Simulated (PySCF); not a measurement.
Gas-phase reaction: ZrCl4.H2O ⇌ ZrCl4 + H2O

Computed with PySCF (xtb for GFN2) and rigid-rotor harmonic-oscillator thermochemistry at 1 bar. † marks an energy on the PBE0/def2-TZVP geometry and frequencies; other levels use their own. MP2 freezes the core. All species are closed-shell singlets. Zr: scalar-relativistic def2 core potential, no spin-orbit coupling. Adducts (ZrCl4.H2O) have no counterpoise correction, and HF, PBE, BLYP, B3LYP and PBE0 lack dispersion. ZrCl4.H2O: computed as isolated molecules; such fragments, hydroxides, amides, oligomers or adducts are transient or little studied in the gas. MP2 isn't extrapolated to the basis-set limit; its ΔH°(298 K) is 86.8 kJ in def2-SVP and 67.8 kJ in def2-TZVPP. The harmonic model lacks anharmonicity and excited electronic states, which grow with temperature; levels with a mode under 35 cm⁻¹ are left out. Soft modes under 120 cm⁻¹ make the harmonic entropy rough for ZrCl4.H2O, ZrCl4.

ΔH° and ΔS° at 298 K: GFN2-xTB 159 kJ, 111 J/K; HF/def2-TZVP† 50 kJ, 115 J/K; MP2/def2-SVP† 87 kJ, 115 J/K; PBE/def2-TZVP† 50 kJ, 115 J/K; LDA/def2-TZVP† 87 kJ, 115 J/K.

**Question.** With the heat capacities included, give log10 K (1 bar) at 500, 600, 1000, 1400, 2500 K from GFN2-xTB, HF/def2-TZVP†, MP2/def2-SVP†, PBE/def2-TZVP†, LDA/def2-TZVP†.

**Answer.** 
| T (K) | GFN2-xTB | HF/def2-TZVP† | MP2/def2-SVP† | PBE/def2-TZVP† | LDA/def2-TZVP† |
|---|---|---|---|---|---|
| 500 | -10.8 | 0.7 | -3.1 | 0.7 | -3.1 |
| 600 | -8.1 | 1.5 | -1.7 | 1.5 | -1.7 |
| 1000 | -2.9 | 3.0 | 1.1 | 3.0 | 1.1 |
| 1400 | -0.7 | 3.6 | 2.2 | 3.6 | 2.2 |
| 2500 | 1.5 | 4.0 | 3.2 | 4.0 | 3.2 |
